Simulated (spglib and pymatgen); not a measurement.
Simulated powder pattern, Co Kα, λ = 1.79026 Å (kinematic, ideal powder, no thermal factors, no anomalous dispersion; the 14 strongest lines at most, above 1 %, up to 2θ = 90°):

```json
[
 {"2θ (°)": "24.32", "I/Imax (%)": "69"},
 {"2θ (°)": "24.46", "I/Imax (%)": "70"},
 {"2θ (°)": "24.71", "I/Imax (%)": "65"},
 {"2θ (°)": "38.29", "I/Imax (%)": "100"},
 {"2θ (°)": "38.40", "I/Imax (%)": "50"},
 {"2θ (°)": "39.77", "I/Imax (%)": "80"},
 {"2θ (°)": "40.11", "I/Imax (%)": "80"},
 {"2θ (°)": "40.52", "I/Imax (%)": "78"},
 {"2θ (°)": "44.36", "I/Imax (%)": "61"},
 {"2θ (°)": "44.82", "I/Imax (%)": "31"},
 {"2θ (°)": "44.84", "I/Imax (%)": "34"},
 {"2θ (°)": "45.14", "I/Imax (%)": "28"},
 {"2θ (°)": "45.84", "I/Imax (%)": "29"},
 {"2θ (°)": "60.77", "I/Imax (%)": "35"}
]
```

Task: To which candidate does the pattern belong?
A. Nd3SiAgSe7, P6₃ (No. 173), a = b = 10.7664 Å, c = 6.0755 Å, α = β = 90.00°, γ = 120.00°
B. Nd2Si2PbS8, Cc (No. 9), a = 15.6547 Å, b = 9.0965 Å, c = 10.2427 Å, α = γ = 90.00°, β = 119.02°
C. Nd2Si2PbSe8, Cc (No. 9), a = 16.3349 Å, b = 9.4626 Å, c = 10.7486 Å, α = γ = 90.00°, β = 119.15°
D. Nd3CuSiSe7, P6₃ (No. 173), a = b = 10.6192 Å, c = 6.0822 Å, α = β = 90.00°, γ = 120.00°

Result: C, Nd2Si2PbSe8, Cc (No. 9), a = 16.3349 Å, b = 9.4626 Å, c = 10.7486 Å, α = γ = 90.00°, β = 119.15°

Other candidates: Nd3CuSiSe7, DFT-relaxed, Materials Project mp-641534; Nd3SiAgSe7, DFT-relaxed, Materials Project mp-17827; Nd2Si2PbS8, DFT-relaxed, Materials Project mp-1220623.

Coordinates from mp-1220616 of the Materials Project (computed, not measured). By spglib and pymatgen, symprec 0.01 Å.
